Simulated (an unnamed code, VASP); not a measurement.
**WC (Qusongite): VASP beside the unnamed code**

Aim: how closely do two programs agree when they are given the same cell, functional and k mesh?

Program: the unnamed code. Level of theory: plane waves, with VASP 6.6.1 beside it; relaxation of cell and atoms at LDA, DFT+U. Results are calculated unless marked as measured.

### Step 1. Starting point

The structure is hexagonal, space group P-6m2 (No. 187). The conventional cell has a = 2.907 Å, b = 2.907 Å, c = 2.837 Å, α = 90.00°, β = 90.00°, γ = 120.00°. Nearest to W lie 6 C at 2.20 Å. Nearest to C lie 6 W at 2.20 Å. Farther neighbours are not listed.

### Step 2. VASP: relaxation of cell and atoms, LDA, DFT+U

The relaxed volume is the usual yardstick between codes: its relative difference is about their pressure difference at one cell divided by the bulk modulus.

Lines of VASP's logs that name or quote its potential files are left out.

File INCAR:

```
SYSTEM = WC
PREC = Accurate
ENCUT = 520
EDIFF = 1E-06
NELM = 100
ISMEAR = 0
SIGMA = 0.03
LREAL = .FALSE.
ALGO = Normal
GGA = CA
LDAU = .TRUE.
LDAUTYPE = 2
LDAUL = 2 -1
LDAUU = 6.2 0
LDAUJ = 0 0
LDAUPRINT = 1
LASPH = .TRUE.
LMAXMIX = 4
LORBIT = 11
LWAVE = .FALSE.
LCHARG = .FALSE.
KPAR = 2
IBRION = 2
NSW = 50
ISIF = 3
EDIFFG = -0.01
```

File POSCAR:

```
WC
1.0
    2.9065000000      0.0000000000      0.0000000000
   -1.4532500000      2.5171028361      0.0000000000
    0.0000000000      0.0000000000      2.8366000000
W C
1 1
Direct
    0.0000000000      0.0000000000      0.0000000000
    0.6666666667      0.3333333333      0.5000000000
```

File KPOINTS:

```
Automatic mesh
0
Gamma
8 8 8
0 0 0
```

The projector-augmented-wave data sets are W and C (LDA family, release 64).

On the command line:

```console
mpirun -np 2 vasp_std
```

Numbers of over 12 decimals in the logs are rounded to 6 here.

The program printed:

```text
[banner, memory and clock lines left out]
running    2 mpi-ranks, on    1 nodes
 distrk:  each k-point on    1 cores,    2 groups
 distr:  one band on    1 cores,    1 groups

 POSCAR found type information on POSCAR W C
 POSCAR found :  2 types and       2 ions
 LDA part: xc-table for (Slater(with rela. corr.)+CA(PZ))
 , standard interpolation
 POSCAR, INCAR and KPOINTS ok, starting setup
 FFT: planning ... GRIDC
 FFT: planning ... GRID_SOFT
 FFT: planning ... GRID
 WAVECAR not read
 entering main loop
       N       E                     dE             d eps       ncg     rms          rms(c)
DAV:   1     0.262225000810E+02    0.26223E+02   -0.51808E+03   908   0.999E+02
DAV:   2    -0.193114277627E+02   -0.45534E+02   -0.44454E+02  1238   0.208E+02
DAV:   3    -0.208726507115E+02   -0.15612E+01   -0.15483E+01  1140   0.320E+01
DAV:   4    -0.208943718029E+02   -0.21721E-01   -0.21636E-01  1270   0.337E+00
DAV:   5    -0.208945994987E+02   -0.22770E-03   -0.22757E-03  1133   0.201E-01    0.247E+01
DAV:   6    -0.173693029484E+02    0.35253E+01   -0.19151E+01   981   0.310E+01    0.489E+00
DAV:   7    -0.172676747312E+02    0.10163E+00   -0.63506E-01   935   0.763E+00    0.386E+00
DAV:   8    -0.172184175589E+02    0.49257E-01   -0.17563E-01  1027   0.361E+00    0.584E-01
DAV:   9    -0.172183453804E+02    0.72179E-04   -0.70659E-03   986   0.826E-01    0.711E-01
DAV:  10    -0.172202346366E+02   -0.18893E-02   -0.47626E-03   957   0.119E+00    0.583E-01
DAV:  11    -0.172209515138E+02   -0.71688E-03   -0.34824E-03   955   0.897E-01    0.873E-02
DAV:  12    -0.172209093208E+02    0.42193E-04   -0.63661E-04  1000   0.363E-01    0.354E-02
DAV:  13    -0.172209113517E+02   -0.20309E-05   -0.23485E-05   951   0.670E-02    0.295E-02
DAV:  14    -0.172209235661E+02   -0.12214E-04   -0.10721E-04   947   0.161E-01    0.124E-02
DAV:  15    -0.172209249931E+02   -0.14270E-05   -0.28248E-05   964   0.717E-02    0.102E-02
DAV:  16    -0.172209247150E+02    0.27805E-06   -0.88577E-06   908   0.401E-02
   1 F= -.17220925E+02 E0= -.17220767E+02  d E =-.172209E+02
[...]
2 F= -.17217573E+02 E0= -.17217371E+02  d E =0.335209E-02
[...]
3 F= -.17221758E+02 E0= -.17221586E+02  d E =-.833470E-03
[...]
4 F= -.17221771E+02 E0= -.17221561E+02  d E =-.132430E-04
 trial-energy change:   -0.000013  1 .order   -0.000011   -0.000208    0.000186
 step:   0.4553(harm=  0.4553)  dis= 0.00000  next Energy=   -17.221813 (dE=-0.549E-04)
 bond charge predicted
       N       E                     dE             d eps       ncg     rms          rms(c)
DAV:   1    -0.172218262306E+02   -0.54427E-04   -0.20276E-03   908   0.402E-01    0.272E-02
DAV:   2    -0.172218191310E+02    0.70996E-05   -0.24621E-05  1131   0.500E-02    0.151E-02
DAV:   3    -0.172218163696E+02    0.27614E-05   -0.70151E-06  1083   0.274E-02    0.136E-02
DAV:   4    -0.172218162997E+02    0.69932E-07   -0.78966E-07   461   0.900E-03
   5 F= -.17221816E+02 E0= -.17221624E+02  d E =-.581145E-04
 curvature:  -0.24 expect dE=-0.203E-07 dE for cont linesearch -0.132E-07
 trial: gam= 0.00000 g(F)=  0.961E-60 g(S)=  0.854E-07 ort =-0.373E-05 (trialstep = 0.780E+00)
 search vector abs. value=  0.855E-07
 reached required accuracy - stopping structural energy minimisation
```

OUTCAR, selected parts (step 2):

```text
ion  position               nearest neighbor table
   1  0.000  0.000  0.000-   2 2.20   2 2.20   2 2.20   2 2.20   2 2.20   2 2.20
   2  0.667  0.333  0.500-   1 2.20   1 2.20   1 2.20   1 2.20   1 2.20   1 2.20

  LATTYP: Found a hexagonal cell.
 ALAT       =     2.9065000000
 C/A-ratio  =     0.9759504559

 Subroutine GETGRP returns: Found 12 space group operations
 (whereof 12 operations were pure point group operations)

The static configuration has the point symmetry D_3h.

 Found     50 irreducible k-points:

   k-points           NKPTS =     50   k-points in BZ     NKDIM =     50   number of bands    NBANDS=      9

   dimension x,y,z NGX =    24 NGY =   24 NGZ =   24
   dimension x,y,z NGXF=    48 NGYF=   48 NGZF=   48

   ENCUT  =  520.0 eV  38.22 Ry    6.18 a.u.   5.40  5.40  5.27*2*pi/ulx,y,z

   NELECT =      10.0000    total number of electrons

 k-points in reciprocal lattice and weights: Automatic mesh
   0.00000000  0.00000000  0.00000000       0.002
   0.12500000  0.00000000  0.00000000       0.012
   0.25000000  0.00000000  0.00000000       0.012
   0.37500000  0.00000000  0.00000000       0.012
   0.50000000  0.00000000  0.00000000       0.006
   0.12500000  0.12500000  0.00000000       0.012
   0.25000000  0.12500000  0.00000000       0.023
   0.37500000  0.12500000  0.00000000       0.023
   0.25000000  0.25000000  0.00000000       0.012
[...]
0.25000000  0.25000000  0.50000000       0.012
   0.37500000  0.25000000  0.50000000       0.012

atom =   1  type =  1  l = 2

 onsite density matrix

spin component  1

  0.4048 -0.0000  0.0000 -0.0000  0.0000
 -0.0000  0.3815 -0.0000  0.0000 -0.0000
  0.0000 -0.0000  0.4506  0.0000  0.0000
 -0.0000  0.0000  0.0000  0.3815  0.0000
  0.0000 -0.0000  0.0000  0.0000  0.4048

spin component  2

 occupancies and eigenvectors

  o =  0.3815  v =  0.0000 -0.0006  0.0000  1.0000 -0.0000  0.0000  0.0000  0.0000  0.0000  0.0000      0.0000  0.0000  0.0000  0.0000  0.0000  0.0000  0.0000  0.0000  0.0000  0.0000
  o =  0.3815  v =  0.0000  0.0000  0.0000  0.0000  0.0000  0.0000 -0.0006  0.0000  1.0000 -0.0000      0.0000  0.0000  0.0000  0.0000  0.0000  0.0000  0.0000  0.0000  0.0000  0.0000
  o =  0.3815  v =  0.0000  1.0000  0.0000  0.0006 -0.0000  0.0000  0.0000  0.0000  0.0000  0.0000      0.0000  0.0000  0.0000  0.0000  0.0000  0.0000  0.0000  0.0000  0.0000  0.0000
  o =  0.3815  v =  0.0000  0.0000  0.0000  0.0000  0.0000  0.0000  1.0000  0.0000  0.0006 -0.0000      0.0000  0.0000  0.0000  0.0000  0.0000  0.0000  0.0000  0.0000  0.0000  0.0000
  o =  0.4048  v =  1.0000  0.0000  0.0000  0.0000  0.0000  0.0000  0.0000  0.0000  0.0000  0.0000      0.0000  0.0000  0.0000  0.0000  0.0000  0.0000  0.0000  0.0000  0.0000  0.0000
  o =  0.4048  v =  0.0000  0.0000  0.0000  0.0000  0.0000  1.0000  0.0000  0.0000  0.0000  0.0000      0.0000  0.0000  0.0000  0.0000  0.0000  0.0000  0.0000  0.0000  0.0000  0.0000
  o =  0.4048  v =  0.0000  0.0000  0.0000  0.0000  0.0000  0.0000 -0.0000  0.0000 -0.0000 -1.0000      0.0000  0.0000  0.0000  0.0000  0.0000  0.0000  0.0000  0.0000  0.0000  0.0000
  o =  0.4048  v =  0.0000 -0.0000  0.0000 -0.0000 -1.0000  0.0000  0.0000  0.0000  0.0000  0.0000      0.0000  0.0000  0.0000  0.0000  0.0000  0.0000  0.0000  0.0000  0.0000  0.0000
  o =  0.4506  v =  0.0000  0.0000  0.0000  0.0000  0.0000  0.0000  0.0000 -1.0000  0.0000 -0.0000      0.0000  0.0000  0.0000  0.0000  0.0000  0.0000  0.0000  0.0000  0.0000  0.0000
  o =  0.4506  v =  0.0000  0.0000 -1.0000  0.0000 -0.0000  0.0000  0.0000  0.0000  0.0000  0.0000      0.0000  0.0000  0.0000  0.0000  0.0000  0.0000  0.0000  0.0000  0.0000  0.0000

 average (electrostatic) potential at core
       1 -37.9450       2 -49.9526

 E-fermi :   8.5937

 k-point     1 :       0.0000    0.0000    0.0000
  band No.  band energies     occupation
      1      -5.8962      2.00000
      2       4.1400      2.00000
      3       5.2806      2.00000
      4       5.2806      2.00000
      5       8.5774      1.55721
      6      11.9106      0.00000
      7      11.9106      0.00000
      8      14.0939      0.00000
      9      14.0939      0.00000

 k-point     2 :       0.1250    0.0000    0.0000
  band No.  band energies     occupation
      1      -5.5071      2.00000
      2       4.1452      2.00000
      3       4.8776      2.00000
      4       5.6373      2.00000
      5       7.6694      2.00000
      6      11.7717      0.00000
      7      12.9489      0.00000
      8      13.3500      0.00000
      9      13.8326      0.00000

 k-point     3 :       0.2500    0.0000    0.0000
  band No.  band energies     occupation
      1      -4.4678      2.00000
      2       3.0587      2.00000
      3       5.2061      2.00000
      4       6.3489      2.00000
      5       6.5587      2.00000
      6      11.4537      0.00000
      7      12.1895      0.00000
      8      13.3391      0.00000
      9      14.4299      0.00000

 k-point     4 :       0.3750    0.0000    0.0000
  band No.  band energies     occupation
      1      -3.1792      2.00000
      2       1.9183      2.00000
      3       5.2088      2.00000
      4       5.4398      2.00000
      5       7.5689      2.00000
      6      11.1574      0.00000
      7      12.3790      0.00000
      8      13.0507      0.00000
      9      15.2166      0.00000

 k-point     5 :       0.5000    0.0000    0.0000
  band No.  band energies     occupation
      1      -2.4857      2.00000
      2       1.3895      2.00000
      3       4.9523      2.00000
      4       5.1232      2.00000
      5       8.0075      2.00000
      6      11.0402      0.00000
      7      13.0166      0.00000
      8      13.2309      0.00000
      9      15.3941      0.00000

 k-point     6 :       0.1250    0.1250    0.0000
  band No.  band energies     occupation
      1      -4.7883      2.00000
      2       3.4383      2.00000
      3       5.1129      2.00000
      4       6.1921      2.00000
      5       6.6966      2.00000
      6      11.3987      0.00000
      7      12.4063      0.00000
      8      13.4641      0.00000
      9      14.2401      0.00000

  Total       -0.0011855     -0.0011855      0.0008538      0.0000000      0.0000000      0.0000000
  in kB       -0.0910283     -0.0910283      0.0655593      0.0000000      0.0000000      0.0000000
  external PRESSURE =      -0.0388324 kB  Pullay stress =       0.0000000 kB

  energy-cutoff  :      520.00
  volume of cell :       20.87
      direct lattice vectors                 reciprocal lattice vectors
     2.914592970  0.000000000 -0.000000000     0.343101081  0.198089502 -0.000000000
    -1.457296485  2.524111553 -0.000000000    -0.000000000  0.396179004  0.000000000
     0.000000000 -0.000000000  2.836349166     0.000000000  0.000000000  0.352565901

 POSITION                                       TOTAL-FORCE (eV/Angst)
 -----------------------------------------------------------------------------------
      0.00000      0.00000     -0.00000         0.000000     -0.000000     -0.000000
      1.45730      0.84137      1.41817        -0.000000      0.000000      0.000000
 -----------------------------------------------------------------------------------
    total drift:                               -0.000000      0.000000      0.000000

  FREE ENERGIE OF THE ION-ELECTRON SYSTEM (eV)
  ---------------------------------------------------
  free  energy   TOTEN  =       -17.2218162997 eV

  energy  without entropy=      -17.2214319140  energy(sigma->0) =      -17.22162411

 reached required accuracy - stopping structural energy minimisation

 total charge
# of ion       s       p       d       tot
------------------------------------------
    1        0.632   0.892   3.983   5.507
    2        0.847   1.587   0.000   2.434
--------------------------------------------------
tot          1.479   2.479   3.983   7.941
```

A U on the itinerant d states of such a compound is hard to justify; it moves the bands at the Fermi level. The run keeps the 12 symmetry operations of its start, so it cannot find a distortion of lower symmetry.

[end of part 1 of 2]

[Lines on the potential files, build, host, timing and source positions are cut from VASP's logs without a mark.]

[Logs are printed without paths, hosts, clocks, repeated set-up lines and the standing remarks that a program may print on its own settings, such as how far it seeks lower states.]

[Hosts, paths, dates, database ids (printed as entryN), source tags and the programs' standing remarks are cut or masked in the printed files.]
